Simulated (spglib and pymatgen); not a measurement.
An unreduced description of a crystal follows.

```
La2SiO5
1.0
   -1.85524    -6.34872     2.32902
   -9.37392    -0.87602     2.25525
  -10.87907    -3.03953    -4.84125
La O Si
8 20 4
Direct
  0.04636   0.98859   0.20697
  0.52866   0.33609   0.23777
  0.10196   0.46659   0.70697
  0.54636   0.73859   0.45697
  0.11966   0.86909   0.92617
  0.61966   0.05749   0.73777
  0.60196   0.21659   0.95697
  0.02866   0.14769   0.42617
  0.43886   0.77409   0.04467
  0.66456   0.08829   0.20857
  0.70946   0.00569   0.54467
  0.39906   0.96659   0.50977
  0.48376   0.36369   0.70857
  0.93886   0.19949   0.61927
  0.96836   0.75389   0.83917
  0.17996   0.43689   0.33917
  0.67996   0.45129   0.32477
  0.19816   0.35459   0.95037
  0.89906   0.32219   0.15417
  0.95016   0.61379   0.45037
  0.20946   0.43109   0.11927
  0.69816   0.59139   0.71357
  0.46836   0.76829   0.82477
  0.24926   0.23859   0.65417
  0.16456   0.84149   0.45537
  0.98376   0.11689   0.95537
  0.45016   0.85059   0.21357
  0.74926   0.88299   0.00977
  0.08146   0.37959   0.50587
  0.06686   0.47779   0.00587
  0.58146   0.72739   0.15807
  0.56686   0.82559   0.65807
```

**Question.** Find the space group, the conventional cell and the occupied Wyckoff positions.

**Answer.** Monoclinic, point group 2/m, Pearson symbol mP32; the primitive cell holds 32 atoms. Sites, in one of the equivalent choices of origin:

Space group P2₁/c (No. 14); a = 9.300 Å, b = 7.570 Å, c = 7.012 Å, α = 90.00°, β = 108.76°, γ = 90.00°

```json
[
 {"atom": "La", "site": "4e", "symmetry": "1", "x": "0.5110", "y": "0.3750", "z": "0.2332"},
 {"atom": "La", "site": "4e", "symmetry": "1", "x": "0.8893", "y": "0.3442", "z": "0.0938"},
 {"atom": "Si", "site": "4e", "symmetry": "1", "x": "0.2009", "y": "0.4239", "z": "0.4582"},
 {"atom": "O", "site": "4e", "symmetry": "1", "x": "0.3877", "y": "0.6266", "z": "0.0473"},
 {"atom": "O", "site": "4e", "symmetry": "1", "x": "0.0915", "y": "0.2572", "z": "0.4473"},
 {"atom": "O", "site": "4e", "symmetry": "1", "x": "0.3796", "y": "0.1316", "z": "0.0056"},
 {"atom": "O", "site": "4e", "symmetry": "1", "x": "0.2082", "y": "0.9278", "z": "0.1333"},
 {"atom": "O", "site": "4e", "symmetry": "1", "x": "0.1342", "y": "0.5373", "z": "0.2489"}
]
```

The structure is the DFT-relaxed one (GGA, GGA+U or r2SCAN) of Materials Project entry mp-5152. By spglib and pymatgen, symprec 0.01 Å.
